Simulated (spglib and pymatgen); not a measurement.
**Eu$_{2}$Al$_{3}$Ga: a form to analyse**

A powder of Eu2Al3Ga is trigonal.

Simulated powder pattern, Cu Kα, λ = 1.54184 Å (kinematic, ideal powder, no thermal factors, no anomalous dispersion; the 18 strongest lines at most, above 1 %, up to 2θ = 90°):

```
2θ (°)  I/Imax (%)
------  ----------
18.89           37
19.14           32
31.24           53
31.56           94
36.76           51
37.04          100
37.18           25
38.85           10
49.22          9.6
55.40           19
56.01           20
56.21           18
59.65           24
59.85           24
65.18           20
65.91           19
74.22           16
77.92           11
```

Problem. Index the lines and give the lattice centring and cell parameters.

Solution. Centring R, a = b = 5.669 Å, c = 14.096 Å, α = β = 90.00°, γ = 120.00°. Lines: 18.89° (0003), 19.14° (1 0 -1 1), 31.24° (1 0 -1 4), 31.56° (1 1 -2 0), 36.76° (0 1 -1 5), 37.04° (1 1 -2 3), 37.18° (0 2 -2 1), 38.85° (2 0 -2 2), 49.22° (2 0 -2 5), 55.40° (0 1 -1 8), 56.01° (2 1 -3 4), 56.21° (3 0 -3 0), 59.65° (1 2 -3 5), 59.85° (3 0 -3 3)+(0 3 -3 3), 65.18° (2 0 -2 8), 65.91° (2 2 -4 0), 74.22° (1 2 -3 8), 77.92° (3 1 -4 5). The structure behind the pattern has space group R-3m, hexagonal axes (No. 166); the lines alone need not fix it.

Coordinates from mp-1225452 of the Materials Project (computed, not measured). (spglib and pymatgen; tolerance 0.01 Å.)
